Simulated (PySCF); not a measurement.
Gas-phase reaction: SiF₃OH + O + H₂O = SiF(OH)₃ + 2 F

Method: PySCF energies plus ideal-gas RRHO corrections (1 bar). † marks an energy on the PBE0/def2-TZVP geometry and frequencies; other levels use their own. MP2 and CCSD(T) freeze the core. 6-31G* has spherical d functions here. Open shells (unrestricted): O (multiplicity 3, electronic degeneracy 9), F (multiplicity 2, electronic degeneracy 6); the rest are closed-shell singlets. Spin-orbit splitting is ignored; it lowers the true energy and changes the entropy of O, F. No R ln 2 is added for the mirror-image form of SiF(OH)₃. SiF₃OH, SiF(OH)₃: computed as isolated molecules; such fragments, hydroxides, amides, oligomers or adducts are transient or little studied in the gas. MP2 isn't extrapolated to the basis-set limit; its ΔH°(298 K) is 276.2 kJ in def2-SVP and 299.9 kJ in def2-TZVPP. CCSD(T) isn't extrapolated to the basis-set limit; its ΔH°(298 K) is 260.4 kJ in def2-SVP and 282.1 kJ in def2-TZVPP. The harmonic model lacks anharmonicity and excited electronic states, which grow with temperature; levels with a mode under 35 cm⁻¹ are left out. Internal rotation in SiF₃OH, SiF(OH)₃ is treated as a harmonic vibration of one conformer, which makes the entropy rough. Warning, point group unlike the PBE0 one: SiF(OH)₃ (PBE/def2-SVP).

| level | ΔE electronic, kJ | ΔH°(298 K), kJ | ΔS°(298 K), J/K | ΔG°(600 K), kJ |
|---|---|---|---|---|
| BLYP/def2-TZVP† | 285 | 287 | -18 | 297 |
| CCSD(T)/def2-SVP† | 258 | 260 | -18 | 270 |
| CCSD(T)/def2-TZVPP† | 280 | 282 | -18 | 292 |
| HF/6-31G* | 247 | 248 | -14 | 255 |
| M06-2X/def2-TZVP† | 267 | 270 | -18 | 279 |
| MP2/def2-SVP† | 274 | 276 | -18 | 286 |
| PBE/def2-SVP | 265 | 267 | -7 | 270 |
| PBE/def2-TZVP† | 278 | 280 | -18 | 290 |
ΔH° is lowest at HF/6-31G* and highest at BLYP/def2-TZVP†. No reference value is set beside these.
